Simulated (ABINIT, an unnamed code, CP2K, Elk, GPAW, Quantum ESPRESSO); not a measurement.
One structure in several programs: YSI (P1, 3 atoms in the cell)

Self-consistent single point.

```yaml
crystal:
  lattice:
    - [4.54373, 0.00000, 0.00000]
    - [-2.27187, 3.93499, 0.00000]
    - [0.00000, 0.00000, 5.14258]
  atoms:
    - { symbol: Y, position: [0.00478, 0.00802, 0.01094] }
    - { symbol: S, position: [0.33640, 0.66848, 0.99976] }
    - { symbol: I, position: [0.65882, 0.32350, 0.48929] }
```

Shared settings, as the unnamed code writes them: kpoints.mp_grid.grid = 4 4 4; scf.occupations.method = fermi_dirac; scf.occupations.width = 0.02 eV. Potentials and cutoffs stand in the table.

```csv
code,model,pressure (GPa),largest force (eV/Å),gap on the mesh (eV),cutoff
unnamed code,"LDA (PW92), PAW files made with PBE",-3.96,0.242,1.133,default
GPAW,"LDA (Perdew-Wang 92), GPAW PAW datasets LDA (gpaw-data 1.0.1)",-4.10,0.240,1.133,550 eV
Quantum ESPRESSO,"LDA (PZ), GBRV 1.5 ultrasoft (LDA) pseudopotentials",-4.00,0.242,1.132,40 Ry
CP2K,"LDA (Pade form), GPW, DZVP-MOLOPT-SR-GTH basis, GTH-PADE potentials (GTH_POTENTIALS)",-4.17,0.250,1.140,grid 500 Ry
Elk,"LDA (PW92), all-electron FP-LAPW, Elk's shipped species files, APW+lo basis with extra local orbitals",–,–,1.133,rgkmax 7.5
ABINIT,"LDA (PW92), norm-conserving pseudopotentials (PseudoDojo nc-sr-04 LDA standard)",-3.96,0.242,1.132,980 eV
```

Size of the force on each atom (eV/Å): Sizes of forces hide their directions.

```
code                 Y1     S2     I3
----------------  -----  -----  -----
unnamed           0.242  0.194  0.062
GPAW              0.240  0.191  0.063
Quantum ESPRESSO  0.242  0.195  0.062
CP2K              0.250  0.199  0.069
ABINIT            0.242  0.194  0.062
```

A dash marks a value that a program does not give, or that is left out as unsure.

Gaps are read on the mesh.

On the unnamed code's run: spin-orbit coupling is off.

The spread over the programs that give each value: pressure within 0.21 GPa; largest force within 0.010 eV/Å; gap on the mesh within 0.008 eV.

CP2K uses small atom-centred bases, whose incompleteness enters pressures, forces and empty levels differently from a plane-wave cutoff. Elk treats all electrons, but the usual bases taken here (sphere radii, linearisation, local orbitals, empty states) were not tested for convergence, so the values are no reference for the others. The unnamed code's pressure is given at a fixed set of plane waves, as the other plane-wave codes print theirs. The same LDA comes in different parametrisations, which differ slightly.

The starting cell comes from a database of computed structures (which also holds hypothetical and non-ambient phases and stackings), without a prior relaxation at this level. Its atoms were displaced at random from the sites of space group no. 187.

Keys are those of the unnamed code.
